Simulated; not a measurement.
# KTlO2 (R-3m): the host for defect calculations

Before any defect goes in: KTlO2 (R-3m) at rest, and how it screens a charge.

Method: plane-wave PAW DFT, PBEsol; relaxation of the host's cell and atoms, in the first sound run; inputs show where later runs differ.

**1. The structure**

The structure is trigonal, space group R-3m (No. 166). The conventional cell has a = 3.454 Å, b = 3.454 Å, c = 18.307 Å, α = 90.00°, β = 90.00°, γ = 120.00°. Nearest to K lie 6 O at 2.72 Å. Nearest to Tl lie 6 O at 2.33 Å. Nearest to O lie 3 Tl at 2.33 Å and 3 K at 2.72 Å. Farther neighbours and most contacts between anions are not listed.

**2. Host cell relaxation**

Cell and atoms are relaxed together, until forces and stress fall under their thresholds.

Contents of cell/input.yaml:

```yaml
crystal:
  lattice:
    - [1.7267621, 0.9969466, 6.10224]
    - [-1.7267621, 0.9969466, 6.10224]
    - [0.0, -1.9938932, 6.10224]
  atoms:
    - { symbol: K, position: [0.5, 0.5, 0.5] }
    - { symbol: Tl, position: [1.0, 0.0, 0.0] }
    - { symbol: O, position: [0.73208426, 0.73208426, 0.73208426] }
    - { symbol: O, position: [0.26791574, 0.26791574, 0.26791574] }
basis:
  ecutwfc: 420
  xc_grid: 2
hamiltonian:
  xc: pbesol
kpoints:
  mp_grid: { grid: [9, 9, 9] }
scf:
  occupations: { method: fixed }
  max_iter: 100
relax:
  f_tol: 0.005
  max_steps: 60
  cell: {}
output:
  forces: true
  stress: true
checkpoint:
  write: "../cell.run"
  compress: false
  write_wavefunctions: false
  write_every: 100000
```

The run is started by

```sh
$ dft run input.yaml --threads 4 --pin off --max-ram 6594MiB --backend cpu --events-out ev --progress --plain --runs-dir out
```

Numbers of over 12 decimals in the logs are rounded to 6 here.

Log:

```text
[... repeated set-up lines and file paths are left out, and long positions are rounded to six places ...]
basis.fft_grid_basis auto: the FFT boxes are laid along the combinations [[1, 0, -1], [0, 1, -1], [0, 0, 1]] of the cell's own vectors, 3.454, 3.454 and 6.420 Å long. The dense box has 24×24×45 points. [...]
Engine: dft, aarch64-unknown-linux-gnu
Pseudopotentials: kind: paw
Pseudopotential: K, paw, valence charge 9, recommended cutoff 420 eV (normal), K.paw
Pseudopotential: Tl, paw, valence charge 13, recommended cutoff 420 eV (normal), Tl.paw
Pseudopotential: O, paw, valence charge 6, recommended cutoff 420 eV (normal), O.paw
Functional definition: PBEsol
  exchange = pbesol_x
  correlation = pbesol_c
Crystal: 4 atoms, lattice volume = 63.030 Å³
Basis set: ecut = 420 eV, 1233 PW (Γ), FFT grids on a1−a3, a2−a3, a3, exchange–correlation on 48×48×90 points (8 copies of the dense FFT grid, shifted against one another)
Bands: 21, of which v1, the nominal top of the filled ones, is band 17 counted from 1 (16 counted from 0)
Symmetry: 12 space group operations
Space group: R-3m (ITA 166), of the structure as read, at distance tolerance 4.0e-5 Å
k-points: 85 of 729
Non-local potential: K, projectors of the file, l = 0: 3, l = 1: 2, l = 2: 2
Non-local potential: Tl, projectors of the file, l = 0: 2, l = 1: 2, l = 2: 2, l = 3: 1
Non-local potential: O, projectors of the file, l = 0: 2, l = 1: 2, l = 2: 1
PAW form: soft (Blöchl's): semilocal exchange-correlation on the pseudo side does not see the compensation charge
PAW frozen core: K, regenerated for the run's functional, and the local potential with it (the file was generated under x = pbe(κ = 0.804, μ = 0.219515), c = pbe(β = 0.066725))
PAW frozen core: Tl, regenerated for the run's functional, and the local potential with it (the file was generated under x = pbe(κ = 0.804, μ = 0.219515), c = pbe(β = 0.066725))
PAW frozen core: O, regenerated for the run's functional, and the local potential with it (the file was generated under x = pbe(κ = 0.804, μ = 0.219515), c = pbe(β = 0.066725))
PAW one-centre angular grid: K, 110 points (default); XC on 64 Gauss nodes
PAW one-centre angular grid: Tl, 590 points (default); XC on 64 Gauss nodes
PAW one-centre angular grid: O, 110 points (default); XC on 64 Gauss nodes
Initial density: superposition of atomic densities (neutral atoms: chi_scale 0, normalization atom), corrected by the library's trained network
Initial wavefunctions: pseudopotential atomic-orbital guess
Functional: x = pbesol(κ = 0.804, μ = 0.123457), c = pbesol(β = 0.046)
SCF iter   1: F=—  HF=-13932.709104 eV  |F-HF|=—  |Δ(HF+E_count)|=         —  Δρ=1.47e-2  dr2=1.21e-1  ethr=1.77e-3  ⟨swp⟩=4.9  Hψ=8152  notcnv=0  defer=163
preconditioner: auto → none  [insulator: Δε(μ)=0.811 eV  Ē_g=13.829 eV  n_scr=16 (ndim 8)  ℏωp=26.5 eV  f_vac=0.032  ε∞_Penn≈4.7]
SCF iter   2: F=—  HF=-13932.693756 eV  |F-HF|=—  |Δ(HF+E_count)|=   1.53e-2  Δρ=1.07e-2  dr2=6.15e-2  ethr=3.55e-4  ⟨swp⟩=2.0  Hψ=3997  notcnv=0  defer=168
SCF iter   3: F=—  HF=-13932.677887 eV  |F-HF|=—  |Δ(HF+E_count)|=   1.59e-2  Δρ=1.01e-3  dr2=5.09e-4  ethr=1.81e-4  ⟨swp⟩=2.0  Hψ=2491  notcnv=0  defer=170
SCF iter   4: F=—  HF=-13932.677856 eV  |F-HF|=—  |Δ(HF+E_count)|=   3.10e-5  Δρ=3.33e-4  dr2=2.97e-5  ethr=1.50e-6  ⟨swp⟩=2.2  Hψ=3074  notcnv=0  defer=170
SCF iter   5: F=—  HF=-13932.677865 eV  |F-HF|=—  |Δ(HF+E_count)|=   8.32e-6  Δρ=8.78e-5  dr2=1.83e-6  ethr=8.74e-8  ⟨swp⟩=2.0  Hψ=3230  notcnv=0  defer=8
SCF iter   6: F=-13932.677866 eV  HF=-13932.677866 eV  |F-HF|=2.27e-8  |Δ(HF+E_count)|=   1.29e-6  Δρ=8.03e-6  dr2=1.68e-8  ethr=2.94e-10  ⟨swp⟩=2.6  Hψ=7210  notcnv=0
SCF 1 converged in 6 iterations: F = -13932.677866 eV  dr2 = 1.68e-8
  greatest PAW one-centre occupation: 0.987 electrons in one spin orbital (limit 2), on the K atom at site 0 (counted from 0), in its partial waves of l = 0
relax step   1: F+E_penalty+E_count = -13932.67786585 eV  Δ(F+E_penalty+E_count) = +0.000e0 eV  max|allowed force component| = 2.204e-2 eV/Å  Δτ_max = 0.0000 Å  P = -0.830 GPa  Ω = 63.030 Å³  (6 SCF iters, dr2 threshold 1.00e-7 eV, accepted)
[... the SCF cycles and remarks between the steps are left out from here to the last step ...]
relax step   2: F+E_penalty+E_count = -13932.68187429 eV  Δ(F+E_penalty+E_count) = -4.008e-3 eV  max|allowed force component| = 5.715e-2 eV/Å  Δτ_max = 0.0176 Å  P = +0.555 GPa  Ω = 61.821 Å³  energy of the carried Pulay correction = +3.226e-3 eV  (6 SCF iters, dr2 threshold 4.00e-7 eV, accepted)
relax step   3: F+E_penalty+E_count = -13932.68192181 eV  Δ(F+E_penalty+E_count) = -4.751e-5 eV  max|allowed force component| = 6.064e-3 eV/Å  Δτ_max = 0.0104 Å  P = -0.010 GPa  Ω = 62.345 Å³  energy of the carried Pulay correction = +1.820e-3 eV  (5 SCF iters, dr2 threshold 4.00e-7 eV, accepted)
relax step   4: F+E_penalty+E_count = -13932.68196324 eV  Δ(F+E_penalty+E_count) = -4.144e-5 eV  max|allowed force component| = 8.627e-4 eV/Å  Δτ_max = 0.0008 Å  P = -0.000 GPa  Ω = 62.333 Å³  energy of the carried Pulay correction = +1.850e-3 eV  (5 SCF iters, dr2 threshold 2.30e-9 eV, accepted)
relax step   5: F+E_penalty+E_count = -13932.68015413 eV  Δ(F+E_penalty+E_count) = +1.809e-3 eV  max|allowed force component| = 5.841e-4 eV/Å  Δτ_max = 0.0000 Å  P = -0.047 GPa  Ω = 62.333 Å³  stress off target by 5.79e-2 GPa  SCF on the basis re-selected at this cell (its energy is not comparable with the rows above)  (6 SCF iters)
relax step   6: F+E_penalty+E_count = -13932.68026171 eV  Δ(F+E_penalty+E_count) = -1.076e-4 eV  max|allowed force component| = 1.437e-3 eV/Å  Δτ_max = 0.0001 Å  P = +0.007 GPa  Ω = 62.296 Å³  energy of the carried Pulay correction = +1.023e-4 eV  (4 SCF iters, dr2 threshold 8.38e-9 eV, accepted)
iter 1 solved again at ethr=2.72e-8 eV; its pass at ethr=3.10e-3 eV (dr2=9.25e-6 eV) is discarded
SCF iter   1: F=—  HF=-13932.680188 eV  |F-HF|=—  |Δ(HF+E_count)|=         —  Δρ=3.46e-6  dr2=5.52e-9  ethr=2.72e-8  ⟨swp⟩=3.0  Hψ=12451  notcnv=0  defer=170
SCF iter   2: F=—  HF=-13932.680187 eV  |F-HF|=—  |Δ(HF+E_count)|=   4.79e-7  Δρ=1.96e-6  dr2=1.08e-9  ethr=1.62e-11  ⟨swp⟩=2.2  Hψ=3247  notcnv=0  defer=161
SCF iter   3: F=—  HF=-13932.680187 eV  |F-HF|=—  |Δ(HF+E_count)|=  7.08e-10  Δρ=9.06e-7  dr2=4.70e-10  ethr=3.19e-12  ⟨swp⟩=2.9  Hψ=3055  notcnv=0  defer=161
SCF iter   4: F=—  HF=-13932.680187 eV  |F-HF|=—  |Δ(HF+E_count)|=  1.29e-10  Δρ=4.40e-7  dr2=9.70e-11  ethr=1.38e-12  ⟨swp⟩=2.0  Hψ=3118  notcnv=0  defer=161
SCF iter   5: F=-13932.680187 eV  HF=-13932.680187 eV  |F-HF|=3.64e-12  |Δ(HF+E_count)|=  1.46e-11  Δρ=7.11e-8  dr2=1.65e-12  ethr=1.00e-12  ⟨swp⟩=4.0  Hψ=5521  notcnv=0
SCF 7 converged in 5 iterations: F = -13932.680187 eV  dr2 = 1.65e-12
relax step   7: F+E_penalty+E_count = -13932.68018706 eV  Δ(F+E_penalty+E_count) = +7.465e-5 eV  max|allowed force component| = 1.453e-3 eV/Å  Δτ_max = 0.0000 Å  P = +0.006 GPa  Ω = 62.296 Å³  stress off target by 8.57e-3 GPa  SCF on the basis re-selected at this cell (its energy is not comparable with the rows above)  (5 SCF iters)
basis re-selected at this cell: Δ(F+E_penalty+E_count) = +7.465e-5 eV, ΔP = -0.001 GPa vs the last step (what re-selecting the basis moved, of the pressure what is left beyond the Pulay correction that the steps carried, after the strain that the cell walked [...]
SCF converged after 5 iterations
Free energy (F): -13932.680187 eV
Harris-Foulkes:  -13932.680187 eV  (|F-HF|=3.64e-12)
Internal energy: -13932.680187 eV  (E = F + TS)
E sigma→0 (E₀):  -13932.680187 eV
Fermi energy:    7.514592 eV
--- Per-component energies (eV) ---
  E_band       = -49.016375
  E_kinetic    = 942.430401
  E_local      = -2031.391639  (includes V_loc(G=0)·N_el)
  E_nonlocal   = 431.719519
  E_hartree    = 743.206192
  E_xc         = -504.792760
  E_vxc        = -489.489871  (∫ρ·V_xc dr)
  E_paw        = -11093.098970  (= ΣΔE_a)
  E_vpaw       = -388.701888  (= ΣTr[D̂ρ^β])
  E_aug_tail   = 0.004735  (compensation charges beyond the density's cutoff)
  E_ewald      = -2420.974392
  E_core_change = 0.216726  (= ΣΔE_core)
  E_smearing   = -0.000000  (= −TS)
  E_closure    = 0.000000  (closes the sum)
  Σ components = -13932.680187   (vs F -13932.680187, Δ=0.00e0)
--- Forces (eV/Å), atoms counted from 1 ---
  atom   1  K      0.00000000     0.00000000     0.00000000
  atom   2  Tl     0.00000000     0.00000000    -0.00000000
  atom   3  O      0.00000000     0.00000000     0.00145315
  atom   4  O     -0.00000000    -0.00000000    -0.00145315
  max |Σ_I F_I| component: 4.63e-18 eV/Å
--- Stress (GPa, compression-positive) ---
        0.008566       0.000000      -0.000000
        0.000000       0.008566      -0.000000
       -0.000000      -0.000000       0.001187
  P = ⅓ Tr σ = 0.0061 GPa (0.061 kbar)
--- Relaxed structure (5 steps of the walk, 5 accepted, 2 SCFs on fresh bases) ---
  F+E_penalty+E_count = -13932.68018706 eV   max|allowed force component| = 1.453e-3 eV/Å   (the final SCF, on the basis selected at the relaxed cell)
  cell:  # Å, volume = 62.2962 Å³
    - [1.722977, 0.994761, 6.057756]
    - [-1.722977, 0.994761, 6.057756]
    - [0, -1.989523, 6.057756]
  atoms:
    - { symbol: K, position: [0.500000, 0.500000, 0.500000] }
    - { symbol: Tl, position: [1.0, 5.551115123125783e-17, 0.0] }
    - { symbol: O, position: [0.732522, 0.732522, 0.732522] }
    - { symbol: O, position: [0.267478, 0.267478, 0.267478] }
```

Elapsed: 7 s, on 4 threads of Arm Neoverse V2, shared host; peak memory 0.43 GiB.

Step by step:

```
step  energy less that of the first step (eV)  largest force component (eV/Å)  pressure (GPa)  volume (Å³)
   1                                   0.0000                          0.0220           -0.83        63.03
   2                                  -0.0040                          0.0572            0.56        61.82
   3                                  -0.0041                          0.0061           -0.01        62.34
   4                                  -0.0041                          0.0009            0.00        62.33
   5                                  -0.0023                          0.0006           -0.05        62.33
   6                                  -0.0024                          0.0014            0.01        62.30
  7*                                  -0.0023                          0.0015            0.01        62.30
```

Relaxation steps marked * repeat the geometry before them on a plane-wave basis chosen anew for their cell, so energy and pressure can jump there. The log counts 2 steps on a newly chosen plane-wave basis, not all of them marked here; energy and pressure can jump at such steps.

The run keeps the 12 symmetry operations that it works with, so distortions that break them were not tested.

```
conventional cell, symmetrised  before   after  change
                         a (Å)   3.454   3.446  -0.2 %
                         b (Å)   3.454   3.446  -0.2 %
                         c (Å)  18.307  18.173  -0.7 %
              volume (Å³/atom)   15.76   15.57  -1.2 %
```

The relaxed structure:

```xyz
4
Lattice="1.7230 0.9948 6.0578 -1.7230 0.9948 6.0578 0.0000 -1.9895 6.0578" Properties=species:S:1:pos:R:3 pbc="T T T"
K     0.0000    0.0000    9.0866
Tl    1.7230    0.9948    6.0578
O     0.0000    0.0000   13.3123
O     0.0000    0.0000    4.8609
```

Numbers from this step:

```yaml
pressure: 0.006106 GPa
```

The relaxation ends with a largest force component of 0.0015 eV/Å and a pressure of 0.01 GPa.

**3. Dielectric tensors of the host**

The response to a uniform electric field gives the electronic dielectric tensor.

This step: plane-wave PAW DFPT, PBEsol; dielectric tensors, Born charges and zone-centre modes of the host.

Contents of eps/input.yaml:

```yaml
crystal:
  lattice:
    - [1.7229770665, 0.9947612732, 6.0577560347]
    - [-1.7229770665, 0.9947612732, 6.0577560347]
    - [0.0, -1.9895225463, 6.0577560347]
  atoms:
    - { symbol: K, position: [0.5, 0.5, 0.5] }
    - { symbol: Tl, position: [1.0, 0.0, 0.0] }
    - { symbol: O, position: [0.7325220054, 0.7325220054, 0.7325220054] }
    - { symbol: O, position: [0.2674779946, 0.2674779946, 0.2674779946] }
basis:
  ecutwfc: 420
hamiltonian:
  xc: pbesol
kpoints:
  mp_grid: { grid: [8, 8, 8] }
scf:
  occupations: { method: fixed }
  max_iter: 100
phonons:
  method: dfpt
  dielectric: true
  rigid_motions: translations
```

Log:

```text
[...]
Crystal: 4 atoms, lattice volume = 62.296 Å³
Basis set: ecut = 420 eV, 1203 PW (Γ), exchange–correlation on 90×90×90 points (8 copies of the dense FFT grid, shifted against one another)
Bands: 21, of which v1, the nominal top of the filled ones, is band 17 counted from 1 (16 counted from 0)
Symmetry: 12 space group operations
k-points: 150 of 512 (irreducible under 2 space group operations, time reversal used)
[...]
SCF iter   1: F=—  HF=-13932.710791 eV  |F-HF|=—  |Δ(HF+E_count)|=         —  Δρ=1.47e-2  dr2=1.18e-1  ethr=1.77e-3  ⟨swp⟩=4.9  Hψ=14365  notcnv=0  defer=289
[...]
SCF iter   8: F=-13932.680085 eV  HF=-13932.680085 eV  |F-HF|=9.09e-12  |Δ(HF+E_count)|=  3.69e-10  Δρ=2.15e-7  dr2=1.05e-11  ethr=1.00e-12  ⟨swp⟩=7.5  Hψ=19226  notcnv=0
SCF 1 converged in 8 iterations: F = -13932.680085 eV  dr2 = 1.05e-11
[...]
NSCF: frozen V_eff on 5 k-points
DFPT response loops at Γ: preconditioner auto → Resta (q_TF=auto, 2.466 Å⁻¹)  ε∞=7.9 (no band partly filled); β = 1.00, the filter's whole step (`scf.mixing.beta` (0.50) is not read by the response loops at its default; [...]
── the response to a field inside a basis, on 10×10×10 k-points: an SCF that follows is theirs, and a resumed run solves both again ──
Bands: 18, of which v1, the nominal top of the filled ones, is band 17 counted from 1 (16 counted from 0)
k-points: 110 of 1000
[...]
Eigensolver: Dense (110 Hₖ)
SCF iter   1: F=—  HF=-13932.675974 eV  |F-HF|=—  |Δ(HF+E_count)|=         —  Δρ=4.08e-4  dr2=1.88e-5  ethr=1.00e-1
[...]
SCF iter   4: F=-13932.675978 eV  HF=-13932.675978 eV  |F-HF|=1.23e-8  |Δ(HF+E_count)|=   3.25e-7  Δρ=1.23e-5  dr2=3.32e-8  ethr=1.07e-8
SCF 1 converged in 4 iterations: F = -13932.675978 eV  dr2 = 3.32e-8
[...]
WARN: field response: ε∞ stands inside a basis, on 10×10×10 points; [...]
SCF converged after 8 iterations
Free energy (F): -13932.680085 eV
[...]
Internal energy: -13932.680085 eV  (E = F + TS)
E sigma→0 (E₀):  -13932.680085 eV
Fermi energy:    7.518122 eV
[...]
--- Band table (eV; the first three rows and the last of 150) ---
[...]
[... further k-points left out ...]
--- Phonons (Γ-DFPT): 6 representative perturbations + reference, on 150 of 512 k-points (Σ response iterations 18) ---
  k mesh reduced under 2 symmetry operations, with k and −k counted as one. Each operation leaves every solved perturbation unchanged. A smaller set is not considered because the run solves the response to a homogeneous field
  ASR residual: 1.445e-4 → 0.000e0 eV/Å²; symmetrization residual: 1.031e-5 eV/Å²
  ASR residual per site (eV/Å²): 1.45e-4 2.93e-5 5.42e-5 5.42e-5
  Γ frequencies (cm⁻¹): 0.00 0.00 0.00 102.93 102.93 183.49 230.75 230.75 254.38 254.38 320.91 414.92
  ε∞ (high-frequency dielectric tensor):
        5.591710     0.000000     0.000000
        0.000000     5.591710    -0.000000
        0.000000    -0.000000     3.872432
  ε⁰ (static dielectric tensor: ions relaxed, cell fixed):
       15.915261     0.000000     0.000000
        0.000000    15.915261    -0.000000
        0.000000    -0.000000     8.666885
  ε⁰ − ε∞ (ionic part):
       10.323551     0.000000     0.000000
        0.000000    10.323551    -0.000000
        0.000000    -0.000000     4.794453
  softest optical mode at Γ: 102.93 cm⁻¹; the repairs (sum rule, projections) moved no ω² at Γ by more than (1.76 cm⁻¹)²
  Born effective charges Z* (e; rows j = field, columns β = displacement):
    site 0:
         1.03592    0.00000   -0.00000
         0.00000    1.03592    0.00000
         0.00000    0.00000    1.69462
    site 1:
         3.84508    0.00000   -0.00000
         0.00000    3.84508   -0.00000
         0.00000   -0.00000    1.60429
    site 2:
        -2.44050    0.00000    0.00000
         0.00000   -2.44050    0.00000
         0.00000    0.00000   -1.64946
    site 3:
        -2.44050    0.00000   -0.00000
         0.00000   -2.44050    0.00000
        -0.00000    0.00000   -1.64946
  Z* charge neutrality: 1.961e-3 e pre-enforcement
  solved inside a basis spanned on kpoints, on 10×10×10 k-points, its susceptibility summed on 12×12×12: ε∞ is read to err by 2.3e-2, Z* by 2.2e-2 e (field_mesh: kpoints solves on kpoints); Z* is corrected for what the basis lacks
  optical modes at Γ without the LO–TO term, one row a degenerate level:
      ω (cm⁻¹)  modes    IR ((D/Å)²/amu)
        102.93      2             0.0124
        183.49      1             2.2295
        230.75      2             0.0000
        254.38      2            38.9466
        320.91      1             7.6021
        414.92      1             0.0000
  optical modes at Γ + LO–TO along q̂ = [1.0000, 0.0000, 0.0000]:
      ω (cm⁻¹)  modes    IR ((D/Å)²/amu)
        102.93      1             0.0062
        102.99      1             0.0006
        183.49      1             2.2295
        230.75      2             0.0000
        254.38      1            19.4733
        320.91      1             7.6021
        414.92      1             0.0000
        428.91      1            19.4789
  optical modes at Γ + LO–TO along q̂ = [0.0000, 1.0000, 0.0000]:
      ω (cm⁻¹)  modes    IR ((D/Å)²/amu)
        102.93      1             0.0062
        102.99      1             0.0006
        183.49      1             2.2295
        230.75      2             0.0000
        254.38      1            19.4733
        320.91      1             7.6021
        414.92      1             0.0000
        428.91      1            19.4789
  optical modes at Γ + LO–TO along q̂ = [0.0000, 0.0000, 1.0000]:
      ω (cm⁻¹)  modes    IR ((D/Å)²/amu)
        102.93      2             0.0124
        207.29      1             0.4586
        230.75      2             0.0000
        254.38      2            38.9466
        414.92      1             0.0000
        424.98      1             9.3731
```

Run time: 88 s. Hardware: 4 threads; peak memory 1.2 GiB; 5.6 min of CPU time.

Electronic dielectric tensor:

```
5.59 0.00 0.00
0.00 5.59 0.00
0.00 0.00 3.87
```

Static dielectric tensor:

```
15.92  0.00  0.00
 0.00 15.92  0.00
 0.00  0.00  8.67
```

The principal values of the electronic dielectric tensor are 3.87, 5.59 and 5.59. The principal values of the static dielectric tensor are 8.67, 15.92 and 15.92.

**4. Summary of results**

```json
{
  "primitive cell vectors, lengths": "6.376, 6.376, 6.376 Å",
  "electronic dielectric constant": "principal values (3.87, 5.59, 5.59)",
  "static dielectric constant": "principal values (8.67, 15.92, 15.92)",
  "gap on the k-mesh of the response run (PBEsol)": "0.96 eV"
}
```

In words: From the first step to the last the energy fell by 0.002 eV, across changes of basis, and the largest move was 0.008 Å (O3 and 1 other atom alike). The k-mesh can miss the band edges, so this gap is an upper bound at this level. All at zero temperature.

[Logs are printed without paths, hosts, clocks, repeated set-up lines and the standing remarks that a program may print on its own settings, such as how far it seeks lower states.]

[Hosts, paths, dates, database ids (printed as entryN), source tags and the programs' standing remarks are cut or masked in the printed files.]

[Runs of the host that timed out are not shown.]

[For some hosts the program warned that the k-mesh of the response run may be too coarse for force constants and the static dielectric constant; such warnings are not always shown.]
